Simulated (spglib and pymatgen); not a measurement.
Space group C2/m (No. 12); a = 10.171 Å, b = 4.048 Å, c = 6.608 Å, α = γ = 90.00°, β = 101.24°

```
atom  site  symmetry       x       y       z
----  ----  --------  ------  ------  ------
Tb      4i         m  0.1198  0.5000  0.3221
Al      4i         m  0.3055  0.0000  0.1321
Al      2a       2/m  0.0000  0.0000  0.0000
Si      4i         m  0.0919  0.0000  0.6415
```

Q: List the strongest reflections for Cu Kα radiation (λ = 1.54184 Å).

A: Simulated powder pattern, Cu Kα, λ = 1.54184 Å (kinematic, ideal powder, no thermal factors, no anomalous dispersion; the 30 strongest lines at most, above 1 %, up to 2θ = 90°):

| 2θ (°) | d (Å) | I/Imax (%) | hkl |
|---|---|---|---|
| 13.66 | 6.481 | 33 | (001) |
| 20.24 | 4.388 | 40 | (-2 0 1) |
| 23.72 | 3.751 | 47 | (110) |
| 24.55 | 3.626 | 42 | (201) |
| 26.57 | 3.355 | 11 | (-1 1 1) |
| 27.53 | 3.240 | 19 | (002) |
| 28.35 | 3.148 | 73 | (111) |
| 29.81 | 2.997 | 22 | (-2 0 2) |
| 34.92 | 2.569 | 42 | (310) |
| 35.25 | 2.546 | 100 | (-1 1 2) |
| 35.59 | 2.522 | 54 | (-3 1 1) |
| 35.87 | 2.503 | 17 | (202) |
| 35.98 | 2.496 | 16 | (-4 0 1) |
| 36.01 | 2.494 | 28 | (400) |
| 39.63 | 2.274 | 28 | (311) |
| 41.15 | 2.194 | 16 | (-4 0 2) |
| 41.82 | 2.160 | 22 | (003) |
| 44.78 | 2.024 | 31 | (020) |
| 48.41 | 1.880 | 25 | (312) |
| 50.19 | 1.818 | 11 | (-4 0 3) |
| 51.72 | 1.767 | 12 | (221) |
| 54.03 | 1.697 | 12 | (-5 1 2) |
| 58.75 | 1.572 | 13 | (420) |
| 60.09 | 1.540 | 10 | (601) |
| 62.93 | 1.477 | 13 | (023) |
| 63.05 | 1.474 | 11 | (-3 1 4) |
| 68.65 | 1.367 | 17 | (-7 1 1) |
| 74.54 | 1.273 | 14 | (-2 2 4)+(513) |
| 76.33 | 1.248 | 10 | (-1 3 2) |
| 77.96 | 1.225 | 9.6 | (621) |

Coordinates from mp-3194 of the Materials Project (computed, not measured). (spglib and pymatgen; tolerance 0.01 Å.)
